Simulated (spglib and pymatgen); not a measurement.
Input:

```cif
data_La2Na2O4
_chemical_formula_sum 'Na2 La2 O4'
_space_group_name_H-M_alt 'P 1'
_space_group_IT_number 1
_cell_length_a 6.62474
_cell_length_b 6.62474
_cell_length_c 6.62474
_cell_angle_alpha 137.602
_cell_angle_beta 137.602
_cell_angle_gamma 61.514
loop_
_space_group_symop_operation_xyz
  'x, y, z'
loop_
_atom_site_label
_atom_site_type_symbol
_atom_site_fract_x
_atom_site_fract_y
_atom_site_fract_z
_atom_site_occupancy
Na1 Na 0.50000 0.50000 0.00000 1
Na2 Na 0.25000 0.75000 0.50000 1
La1 La 0.00000 0.00000 0.00000 1
La2 La 0.75000 0.25000 0.50000 1
O1 O 0.21654 0.21654 0.00000 1
O2 O 0.96654 0.46654 0.50000 1
O3 O 0.53346 0.03346 0.50000 1
O4 O 0.78346 0.78346 0.00000 1
```

Q: Determine the space group and list the independent atoms.

A: Tetragonal, point group 4/mmm, Pearson symbol tI16; the primitive cell holds 8 atoms. Sites, in one of the equivalent choices of origin:

Space group I4₁/amd, origin choice 1 (No. 141); a = b = 4.791 Å, c = 11.386 Å, α = β = γ = 90.00°

```
atom  site  symmetry       x       y       z
----  ----  --------  ------  ------  ------
Na      4b      -4m2  0.0000  0.0000  0.5000
La      4a      -4m2  0.0000  0.0000  0.0000
O       8e      2mm.  0.0000  0.0000  0.2165
```

Coordinates from mp-755586 of the Materials Project (computed, not measured). Worked out with spglib and pymatgen to 0.01 Å.
